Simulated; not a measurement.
# 2H-YCl2 monolayer in a perpendicular field, part 2 of 3

Aim: how the 2H-YCl2 monolayer screens a field along its normal, and what the field does to its bands. A positive field points along +c.

Plane-wave DFT, PBE-D3(BJ), built-in PAW (the session's first sound run).

So far. Step 2 (Relaxation): The lattice constant a goes from 3.745 to 3.692 Å.

## 3. Single point, field 0

A sawtooth potential applies the field, turning back in the middle of the vacuum. With the dipole correction the typed value is the field outside the slab. The induced dipole is small, so the SCF threshold is tight.

The cell differs from the one that the last finished run ended in (c 38.398 → 21.452 Å).

input.yaml

```yaml
crystal:
  lattice:
    - [3.6924414739, 0.0, 0.0]
    - [-1.846220737, 3.1977481184, 0.0]
    - [0.0, 0.0, 21.4520175225]
  atoms:
    - { symbol: Cl, position: [0.3333333333, 0.6666666667, 0.4195409588], spin: 0.03 }
    - { symbol: "Y", position: [0.0, 0.0, 0.5], spin: 0.34 }
    - { symbol: Cl, position: [0.3333333333, 0.6666666667, 0.5804590412], spin: 0.03 }
magnetization:
  spin_polarized: true
kpoints:
  mp_grid: { grid: [12, 12, 1] }
  band_path:
    path: [[0, 0, 0], [0.5, 0, 0], [0.33333333, 0.33333333, 0], [0, 0, 0]]
    npoints: 16
hamiltonian:
  xc: pbe
  dispersion: d3bj
scf:
  occupations: { method: fermi_dirac, width: 0.05 }
  convergence: { dr2_threshold: 1.0e-10 }
efield:
  axis: 3
  dipole_correction: true
  ramp_position: 0.97
  ramp_width: 0.06
  amplitude: 0
output:
  dos: { projected: true, e_range: [-6, 5] }
  bader: true
  write_potential: true
  write_density: true
  volumetric_format: npy
  elf: true
```

Run with:

```
$ dft run input.yaml --threads 2 --pin off --max-ram 3072MiB --backend cpu --events-out ev --progress --plain --runs-dir out
```

Numbers of over 12 decimals in the logs are rounded to 6 here.

Output:

```text
[...]
Crystal: 3 atoms, lattice volume = 253.295 Å³
Basis set: ecut = 420 eV, 4955 PW (Γ)
Bands: 17, of which v1, the nominal top of the filled ones, is band 13 counted from 1 (12 counted from 0)
Symmetry: 6 space group operations
k-points: 19 of 144 (time reversal used)
[...]
Starting moments: Σ|m| = 0.4 μB on 3 of 3 sites
[...]
SCF iter   1: F=—  HF=-6013.280053 eV  |F-HF|=—  |Δ(HF+E_count)|=         —  Δρ=6.51e-3 (↑6.25e-3 ↓6.51e-3)  dr2=1.01e0  dr2_m=4.57e-3  M=0.260 μB ∫|m|=0.264 μB  β_m=0.86  ethr=3.10e-3  p=0.000 e·Å  D=1.75e-14 V/Å  ΔV_dip=-0.00 eV  dr2_dipole=2.18e-10  V_vac-E_F(+/−)=5.05/5.05 eV  ⟨swp⟩=8.4  Hψ=4263  notcnv=0
[...]
efield: sawtooth ramp at fractional position 0.9700 (set: `efield.ramp_position`, or a place that a band, a saddle search or an elastic batch's reference lends), width 0.0600; the density the first Hamiltonian is built on has a dipole p = 0.000 e·Å; the dipole correction subtracts the counter field D = 1.75e-14 V/Å, which shifts the + side's vacuum level by -0.00 eV against the − side's; the planar-averaged density in the ramp window peaks in size at 1.5e-7 e/Å³
[...]
SCF iter   2: F=—  HF=-6013.659009 eV  |F-HF|=—  |Δ(HF+E_count)|=   3.79e-1  Δρ=3.99e-3 (↑3.99e-3 ↓3.62e-3)  dr2=2.64e-1  dr2_m=4.66e-3  M=0.469 μB ∫|m|=0.471 μB  β_m=0.44  ethr=3.10e-3  p=-0.000 e·Å  D=-1.48e-5 V/Å  ΔV_dip=0.00 eV  dr2_dipole=1.62e-9  V_vac-E_F(+/−)=4.51/4.51 eV  ⟨swp⟩=2.4  Hψ=1210  notcnv=0
density mixer auto → msr1: a metal under ldos (density of states about μ 0.82 of a free-electron gas's, 12 screened modes)
SCF iter   3: F=—  HF=-6014.137727 eV  |F-HF|=—  |Δ(HF+E_count)|=   4.79e-1  Δρ=3.28e-3 (↑3.28e-3 ↓3.00e-3)  dr2=1.94e-2  dr2_m=1.78e-2  M=0.843 μB ∫|m|=0.845 μB  β_m=0.72  ethr=1.06e-3  p=-0.000 e·Å  D=-1.12e-5 V/Å  ΔV_dip=0.00 eV  dr2_dipole=8.96e-10  V_vac-E_F(+/−)=3.98/3.98 eV  ⟨swp⟩=2.1  Hψ=1066  notcnv=0
[...]
SCF iter  12: F=-6014.276149 eV  HF=-6014.276149 eV  |F-HF|=1.82e-11  |Δ(HF+E_count)|=  1.15e-10  Δρ=6.09e-8 (↑6.09e-8 ↓4.35e-8)  dr2=1.62e-11  dr2_m=3.71e-12  M=0.998 μB ∫|m|=1.012 μB  ethr=1.00e-12  p=0.000 e·Å  D=5.50e-8 V/Å  ΔV_dip=-0.00 eV  dr2_dipole=2.90e-15  V_vac-E_F(+/−)=3.97/3.97 eV  ⟨swp⟩=1.8  Hψ=2100  notcnv=0
SCF 1 converged in 12 iterations: F = -6014.276149 eV  dr2 = 1.62e-11
[...]
NSCF: frozen V_eff on 49 k-points
efield: sawtooth ramp at fractional position 0.9700 (kept from the solve that this one continues, or follows in the run), width 0.0600; the density the first Hamiltonian is built on has a dipole p = 0.000 e·Å; the dipole correction subtracts the counter field D = 5.50e-8 V/Å, which shifts the + side's vacuum level by -0.00 eV against the − side's; the planar-averaged density in the ramp window peaks in size at 2.0e-7 e/Å³
SCF converged after 12 iterations
Magnetization: 0.9984 μB (12.9992 up, 12.0008 down)
Absolute magnetization: 1.0117 μB (∫|ρ↑−ρ↓|, with the PAW one-centre terms)
[...]
Per-site moments (μB) at R_I (Å): [(0.029854, 1.131470), (0.338836, 1.131470), (0.029854, 1.131470)]
Free energy (F): -6014.276149 eV
[...]
Internal energy: -6014.275678 eV  (E = F + TS)
E sigma→0 (E₀):  -6014.275914 eV
Entropy (-TS):   -0.000471 eV (-0.157 meV/atom)
Fermi energy:    -0.421763 eV
Dipole field:    D = -0.000000 V/Å  (p = -0.000000 e·Å, saw-weighted, corrected)
Work function:   Φ+ = 3.9699 eV   Φ− = 3.9699 eV
Levels:          The Fermi level and band energies are counted from a zero that moves with the ramp; work functions are not
[...]
--- Band table (eV; the first three rows and the last of 38) ---
  k-point 0 ↑: bands = [... 9 lower, -5.2990, -5.0637, -5.0637, -0.5968, 0.9511, 0.9511, 0.9646, 2.0041]
  k-point 1 ↑: bands = [... 9 lower, -5.2917, -5.1137, -5.0857, -0.6496, 0.9438, 1.0309, 1.2382, 1.8650]
  k-point 2 ↑: bands = [... 9 lower, -5.2750, -5.2444, -5.1470, -0.8405, 1.0507, 1.2784, 1.7523, 1.9283]
  k-point 18 ↓: bands = [... 9 lower, -6.1052, -5.7514, -5.3579, 0.6841, 2.3196, 2.7743, 3.1566, 3.4990]
--- Bader charges: 3 sites ---
  site symbol  charge [e]  shift [e]    m [muB]
     0     Cl     -0.7645     0.0000     0.1305
     1      Y      1.5290     0.0000     0.7375
     2     Cl     -0.7645     0.0000     0.1305
  estimated error of the sums over rays = 3.6e-4 e
```

It took 19 s on 2 threads of Intel Xeon Platinum 8488C (Sapphire Rapids), shared host; peak memory 0.62 GiB.

The column dr2 measures how far the density is from self-consistency, as an energy; F and HF (Harris–Foulkes) agree once it is small.

Numbers from this step:

```
energy at zero smearing           : -6014.2759 eV
dipole along the normal           : -1.31e-8 e·Å
gap along the path                : 0.4032 eV
ionisation energy, upper face     : 4.145 eV
electron affinity, upper face     : 3.742 eV
gap, the smaller of path and mesh : 0.4032 eV
```

Running mean over a fixed 2.5 Å (it still follows the layers) of the planar mean; the ramp of the sawtooth is left out. Electron's electrostatic potential energy less the Fermi level against z:

| z (Å) | electron's electrostatic potential energy less the Fermi level (eV) |
| --- | --- |
| 3.0 | 3.97 |
| 3.5 | 3.97 |
| 4.0 | 3.97 |
| 4.5 | 3.97 |
| 5.0 | 3.97 |
| 5.5 | 3.97 |
| 6.0 | 3.96 |
| 6.5 | 3.90 |
| 7.0 | 3.60 |
| 7.5 | 2.25 |
| 8.0 | 0.0988 |
| 8.5 | -1.75 |
| 9.0 | -3.84 |
| 9.5 | -6.81 |
| 10.0 | -8.69 |
| 10.5 | -8.52 |
| 11.0 | -8.56 |
| 11.5 | -8.61 |
| 12.0 | -6.53 |
| 12.5 | -3.58 |
| 13.0 | -1.59 |
| 13.5 | 0.307 |
| 14.0 | 2.44 |
| 14.5 | 3.64 |
| 15.0 | 3.91 |
| 15.5 | 3.96 |
| 16.0 | 3.97 |
| 16.5 | 3.97 |
| 17.0 | 3.97 |
| 17.5 | 3.97 |
| 18.0 | 3.97 |

The density of states has structure finer than the step of the table below, so its rows give means over 0.25 eV, whole bins alone (the curve runs from -6 to 1.97 eV). Peaks (eV: height): total -5.940: 10.6, -5.810: 10.1, -5.340: 9.65, -4.870: 23.6, -0.710: 3.80, 0.530: 3.31; up -5.940: 7.08, -5.390: 6.78, -4.870: 14.5, -0.710: 3.80; down -5.920: 4.61, -5.810: 8.99, -5.340: 5.64, -4.870: 9.14, -4.790: 9.84, 0.530: 3.31.

The density of states by energy, zero at the Fermi level of the run, which the smearing sets inside the gap; means over each step; values in states/eV a cell:

| energy (eV) | total | up | down |
| --- | --- | --- | --- |
| -5.75 | 4.52 | 1.25 | 3.27 |
| -5.50 | 3.09 | 1.88 | 1.21 |
| -5.25 | 7.28 | 3.47 | 3.81 |
| -5.00 | 7.48 | 4.52 | 2.96 |
| -4.75 | 9.76 | 4.33 | 5.43 |
| -4.50 | 0.307 | 0.00826 | 0.298 |
| -4.25 | 0 | 0 | 0 |
| -4.00 | 0 | 0 | 0 |
| -3.75 | 0 | 0 | 0 |
| -3.50 | 0 | 0 | 0 |
| -3.25 | 0 | 0 | 0 |
| -3.00 | 0 | 0 | 0 |
| -2.75 | 0 | 0 | 0 |
| -2.50 | 0 | 0 | 0 |
| -2.25 | 0 | 0 | 0 |
| -2.00 | 0 | 0 | 0 |
| -1.75 | 0 | 0 | 0 |
| -1.50 | 0 | 0 | 0 |
| -1.25 | 0 | 0 | 0 |
| -1.00 | 0.363 | 0.363 | 0 |
| -0.75 | 2.12 | 2.12 | 0 |
| -0.50 | 1.11 | 1.11 | 0 |
| -0.25 | 0.403 | 0.403 | 0 |
| 0.00 | 0 | 0 | 0 |
| 0.25 | 0.757 | 0 | 0.757 |
| 0.50 | 1.89 | 0 | 1.89 |
| 0.75 | 1.10 | 0 | 1.10 |
| 1.00 | 0.237 | 0 | 0.237 |
| 1.25 | 0.0269 | 0.0269 | 0 |
| 1.50 | 1.01 | 1.01 | 0 |
| 1.75 | 0.979 | 0.979 | 0 |

Projected DOS per atom over height of the atomic layer and energy from the Fermi level. Layers: Cl Y Cl from below.

Values in states/eV, 22 rows by 3 columns, each cell a mean:
```
0.09 0.96 0.09
0.07 0.66 0.07
0.00 0.11 0.00
0.05 1.05 0.05
0.05 1.27 0.05
0.00 0.01 0.00
0.05 0.59 0.05
0.09 1.57 0.09
0.01 0.12 0.01
0.00 0.00 0.00
0.00 0.00 0.00
0.00 0.00 0.00
0.00 0.00 0.00
0.00 0.00 0.00
0.00 0.00 0.00
0.00 0.00 0.00
0.00 0.00 0.00
0.00 0.00 0.00
4.07 0.40 4.07
2.80 0.50 2.80
1.90 0.37 1.90
2.37 0.70 2.37
```
Columns: height of the atomic layer (Å) from 9 to 12.5; rows upwards: energy from the Fermi level (eV) from -5.96 to 1.96.

Projected DOS per atom, spin up over height of the atomic layer and energy from the Fermi level. Layers: Cl Y Cl from below.

Ten even steps from '_' (0.00 states/eV) to '@' (1.83 states/eV), each cell a mean:
```
__==__
__--__
______
______
______
______
__--__
__%%__
______
______
______
______
______
______
______
______
______
______
@@__@@
##..##
++..++
++..++
```
Columns: height of the atomic layer (Å) from 9 to 12.5; rows upwards: energy from the Fermi level (eV) from -5.96 to 1.96.

Projected DOS per atom, spin down over height of the atomic layer and energy from the Fermi level. Layers: Cl Y Cl from below.

Values in states/eV, 22 rows by 3 columns, each cell a mean:
```
0.02 0.19 0.02
0.00 0.00 0.00
0.00 0.11 0.00
0.05 1.05 0.05
0.05 1.27 0.05
0.00 0.00 0.00
0.00 0.00 0.00
0.00 0.00 0.00
0.00 0.00 0.00
0.00 0.00 0.00
0.00 0.00 0.00
0.00 0.00 0.00
0.00 0.00 0.00
0.00 0.00 0.00
0.00 0.00 0.00
0.00 0.00 0.00
0.00 0.00 0.00
0.00 0.00 0.00
2.24 0.22 2.24
1.36 0.25 1.36
0.86 0.15 0.86
1.31 0.37 1.31
```
Columns: height of the atomic layer (Å) from 9 to 12.5; rows upwards: energy from the Fermi level (eV) from -5.96 to 1.96.

Deep bands are left out, so band numbers here count from the lowest band kept and differ from the log's. The electronic bands at the labelled points (eV, zero at the Fermi level of the run, which the smearing sets inside the gap; # counts the bands kept):

| point | up #7 | up #8 | up #9 | up #10 | down #7 | down #8 | down #9 | down #10 |
| --- | --- | --- | --- | --- | --- | --- | --- | --- |
| Γ | -0.17 | 1.37 | 1.37 | 1.39 | 0.87 | 1.90 | 2.05 | 2.05 |
| halfway | -0.67 | 1.78 | 2.12 | 2.22 | 0.50 | 2.33 | 2.45 | 2.79 |
| M | -0.94 | 2.45 | 3.04 | 3.48 | 0.23 | 2.75 | 3.62 | 3.67 |
| halfway | -0.64 | 2.53 | 2.86 | 3.35 | 0.60 | 3.15 | 3.22 | 3.55 |
| K | -0.27 | 2.10 | 2.94 | 3.14 | 1.11 | 2.74 | 3.20 | 3.58 |
| halfway | -0.68 | 1.62 | 2.46 | 2.66 | 0.54 | 2.15 | 2.67 | 3.21 |
| Γ | -0.17 | 1.37 | 1.37 | 1.39 | 0.87 | 1.90 | 2.05 | 2.05 |

Spin density in the ca plane at fractional y = 0.667, with atoms of Cl within 0.2 Å of it.

Ten even steps from '0' (-0.003 e/Å³) to '9' (0.078 e/Å³), each cell a mean:
```
00000000000000000000012589521000000000000000
00000000000000000000012599521000000000000000
00000000000000000000012488421000000000000000
00000000000000000000001355310000000000000000
00000000000000000011000122100011000000000000
00000000000000000111000001000011100000000000
00000000000000000111000000000012100000000000
00000000000000000011000011000011100000000000
00000000000000000001000123100010000000000000
00000000000000000000001356310000000000000000
```
Columns run along c (16.0 Å, from fractional 0.09 to 0.83 of the cell), rows up along a (3.7 Å). Atoms in or near the plane, at fractional coordinates: Cl at (0.42, 0.33), Cl at (0.58, 0.33).

Valence density in the ca plane at fractional y = 0.667, with atoms of Cl within 0.2 Å of it. It is the smooth field of the valence electrons, not physical close to the nuclei.

Ten even steps from '0' (0.0 e/Å³) to '9' (1.6 e/Å³), each cell a mean:
```
00000000000000000000000112100000000000000000
00000000000000000000000122100000000000000000
00000000000000000000000111100000000000000000
00000000000000000012221100012221000000000000
00000000000000000147863100126874100000000000
00000000000000000279795100159898200000000000
00000000000000000396396200169369300000000000
00000000000000000279994100149997200000000000
00000000000000000136752100125763100000000000
00000000000000000011211111111211000000000000
```
Columns run along c (16.0 Å, from fractional 0.09 to 0.83 of the cell), rows up along a (3.7 Å). Atoms in or near the plane, at fractional coordinates: Cl at (0.42, 0.33), Cl at (0.58, 0.33).

ELF in the ca plane at fractional y = 0.667, with atoms of Cl within 0.2 Å of it. It is the smooth field of the valence electrons, not physical close to the nuclei.

Values, 6 rows by 16 columns, each cell a mean:
```
0.00 0.00 0.00 0.00 0.00 0.01 0.08 0.14 0.18 0.25 0.12 0.10 0.01 0.00 0.00 0.00
0.00 0.00 0.00 0.00 0.00 0.03 0.22 0.33 0.16 0.20 0.28 0.27 0.05 0.00 0.00 0.00
0.00 0.00 0.00 0.00 0.01 0.20 0.73 0.83 0.35 0.23 0.80 0.78 0.30 0.02 0.00 0.00
0.00 0.00 0.00 0.00 0.02 0.33 0.85 0.62 0.56 0.41 0.65 0.83 0.47 0.04 0.00 0.00
0.00 0.00 0.00 0.00 0.02 0.31 0.83 0.74 0.52 0.37 0.75 0.84 0.44 0.03 0.00 0.00
0.00 0.00 0.00 0.00 0.00 0.13 0.61 0.76 0.25 0.17 0.70 0.69 0.21 0.01 0.00 0.00
```
Columns run along c (16.0 Å, from fractional 0.09 to 0.83 of the cell), rows up along a (3.7 Å). Atoms in or near the plane, at fractional coordinates: Cl at (0.42, 0.33), Cl at (0.58, 0.33).

The gap is 0.40 eV, with the valence edge 4.14 eV and the conduction edge 3.74 eV under the upper vacuum level.

## 4. Single point, field 0.1 V/Å

Edit input.yaml of step 3 so:

```diff
@@ -25,8 +25,6 @@
   dipole_correction: true
-  ramp_position: 0.97
-  ramp_width: 0.06
-  amplitude: 0
+  ramp_position: 0.9403
+  ramp_width: 0.1193
+  amplitude: 0.1
 output:
-  dos: { projected: true, e_range: [-6, 5] }
-  bader: true
   write_potential: true
@@ -34,2 +32 @@
   volumetric_format: npy
-  elf: true
```

Output:

```text
[...]
Crystal: 3 atoms, lattice volume = 253.295 Å³
Basis set: ecut = 420 eV, 4955 PW (Γ)
Bands: 17, of which v1, the nominal top of the filled ones, is band 13 counted from 1 (12 counted from 0)
Symmetry: 6 space group operations
k-points: 19 of 144 (time reversal used)
[...]
Starting moments: Σ|m| = 0.4 μB on 3 of 3 sites
[...]
k-point 0 ↑: bands = [... 9 lower, -5.3025, -5.0607, -5.0607, -0.5972, 0.9508, 0.9508, 0.9635, 2.0038]
  k-point 1 ↑: bands = [... 9 lower, -5.2963, -5.1097, -5.0846, -0.6500, 0.9433, 1.0306, 1.2364, 1.8642]
  k-point 2 ↑: bands = [... 9 lower, -5.2922, -5.2278, -5.1466, -0.8408, 1.0498, 1.2782, 1.7488, 1.9281]
  k-point 18 ↓: bands = [... 9 lower, -6.1041, -5.7504, -5.3569, 0.6838, 2.3192, 2.7738, 3.1560, 3.4988]
[key lines of the parts left out:]
SCF converged after 12 iterations
Magnetization: 0.9984 μB (12.9992 up, 12.0008 down)
Free energy (F): -6014.277632 eV
Fermi energy:    -0.422110 eV
Dipole field:    D = 0.021182 V/Å  (p = 0.029651 e·Å, saw-weighted, corrected)
```

Run time: 11 s. Hardware: 2 threads; peak memory 0.62 GiB; 22 s of CPU time.

The dipole is 0.0297 e·Å, and the gap 0.403 eV.

## 5. Single point, field -0.1 V/Å

Edit input.yaml of step 4 so:

```diff
@@ -27,3 +27,3 @@
   ramp_width: 0.1193
-  amplitude: 0.1
+  amplitude: -0.1
 output:
```

Output:

```text
[...]
Crystal: 3 atoms, lattice volume = 253.295 Å³
Basis set: ecut = 420 eV, 4955 PW (Γ)
Bands: 17, of which v1, the nominal top of the filled ones, is band 13 counted from 1 (12 counted from 0)
Symmetry: 6 space group operations
k-points: 19 of 144 (time reversal used)
[...]
Starting moments: Σ|m| = 0.4 μB on 3 of 3 sites
[...]
k-point 0 ↑: bands = [... 9 lower, -5.3027, -5.0609, -5.0609, -0.5974, 0.9507, 0.9507, 0.9633, 2.0037]
  k-point 1 ↑: bands = [... 9 lower, -5.2965, -5.1098, -5.0848, -0.6501, 0.9431, 1.0304, 1.2362, 1.8640]
  k-point 2 ↑: bands = [... 9 lower, -5.2924, -5.2280, -5.1468, -0.8410, 1.0496, 1.2780, 1.7486, 1.9280]
  k-point 18 ↓: bands = [... 9 lower, -6.1042, -5.7505, -5.3571, 0.6837, 2.3190, 2.7736, 3.1559, 3.4986]
[key lines of the parts left out:]
SCF converged after 12 iterations
Magnetization: 0.9984 μB (12.9992 up, 12.0008 down)
Free energy (F): -6014.277632 eV
Fermi energy:    -0.422279 eV
Dipole field:    D = -0.021182 V/Å  (p = -0.029650 e·Å, saw-weighted, corrected)
```

Elapsed: 11 s, on 2 threads; peak memory 0.62 GiB.

The dipole is -0.0297 e·Å, and the gap 0.403 eV.

## 6. Atoms held, field 0.5 V/Å

Edit input.yaml of step 5 so:

```diff
@@ -25,5 +25,5 @@
   dipole_correction: true
-  ramp_position: 0.9403
-  ramp_width: 0.1193
-  amplitude: -0.1
+  ramp_position: 0.8642
+  ramp_width: 0.2716
+  amplitude: 0.5
 output:
```

Output:

```text
[...]
Crystal: 3 atoms, lattice volume = 253.295 Å³
Basis set: ecut = 420 eV, 4955 PW (Γ)
Bands: 17, of which v1, the nominal top of the filled ones, is band 13 counted from 1 (12 counted from 0)
Symmetry: 6 space group operations
k-points: 19 of 144 (time reversal used)
[...]
Starting moments: Σ|m| = 0.4 μB on 3 of 3 sites
[...]
k-point 0 ↑: bands = [... 9 lower, -5.3128, -5.0088, -5.0088, -0.6115, 0.9266, 0.9418, 0.9418, 1.5393]
  k-point 1 ↑: bands = [... 9 lower, -5.3676, -5.0612, -5.0467, -0.6617, 0.9242, 1.0216, 1.1701, 1.6618]
  k-point 2 ↑: bands = [... 9 lower, -5.4121, -5.1416, -5.1274, -0.8500, 1.0198, 1.2690, 1.6133, 1.8886]
  k-point 18 ↓: bands = [... 9 lower, -6.0805, -5.7297, -5.3365, 0.6738, 2.3077, 2.7591, 3.1400, 3.4906]
[key lines of the parts left out:]
SCF converged after 12 iterations
Magnetization: 0.9985 μB (12.9992 up, 12.0008 down)
Free energy (F): -6014.313249 eV
Fermi energy:    -0.433253 eV
Dipole field:    D = 0.106147 V/Å  (p = 0.148584 e·Å, saw-weighted, corrected)
```

Wall time 12 s (2 threads); peak memory 0.62 GiB.

The dipole is 0.149 e·Å, and the gap 0.407 eV.

## 7. Single point, field -0.3 V/Å

Edit input.yaml of step 6 so:

```diff
@@ -25,6 +25,8 @@
   dipole_correction: true
-  ramp_position: 0.8642
-  ramp_width: 0.2716
-  amplitude: 0.5
+  ramp_position: 0.937
+  ramp_width: 0.126
+  amplitude: -0.3
 output:
+  dos: { projected: true, e_range: [-6, 5] }
+  bader: true
   write_potential: true
@@ -32 +34,2 @@
   volumetric_format: npy
+  elf: true
```

Output:

```text
[...]
Crystal: 3 atoms, lattice volume = 253.295 Å³
Basis set: ecut = 420 eV, 4955 PW (Γ)
Bands: 17, of which v1, the nominal top of the filled ones, is band 13 counted from 1 (12 counted from 0)
Symmetry: 6 space group operations
k-points: 19 of 144 (time reversal used)
[...]
Starting moments: Σ|m| = 0.4 μB on 3 of 3 sites
[...]
k-point 18 ↓: bands = [... 9 lower, -6.0957, -5.7431, -5.3498, 0.6806, 2.3154, 2.7690, 3.1508, 3.4961]
--- Bader charges: 3 sites ---
  site symbol  charge [e]  shift [e]    m [muB]
     0     Cl     -0.7539     0.0000     0.1286
     1      Y      1.5290     0.0000     0.7374
     2     Cl     -0.7750     0.0000     0.1325
  estimated error of the sums over rays = 3.8e-4 e
[key lines of the parts left out:]
SCF converged after 12 iterations
Magnetization: 0.9985 μB (12.9992 up, 12.0008 down)
Free energy (F): -6014.289496 eV
Fermi energy:    -0.425706 eV
Dipole field:    D = -0.063589 V/Å  (p = -0.089012 e·Å, saw-weighted, corrected)
```

Run time: 19 s. Hardware: 2 threads; peak memory 0.62 GiB.

The dipole is -0.0890 e·Å, and the gap 0.404 eV.

(Part 2 of 3 ends here.)

[Logs are printed without paths, hosts, clocks, repeated set-up lines and the standing remarks that a program may print on its own settings, such as how far it seeks lower states.]

[Hosts, paths, dates, database ids (printed as entryN), source tags and the programs' standing remarks are cut or masked in the printed files.]

[Maps of the electrostatic potential energy from the program leave out the sawtooth potential of an applied field or a dipole correction, so their vacuum need not be flat; planar profiles and work functions include it.]
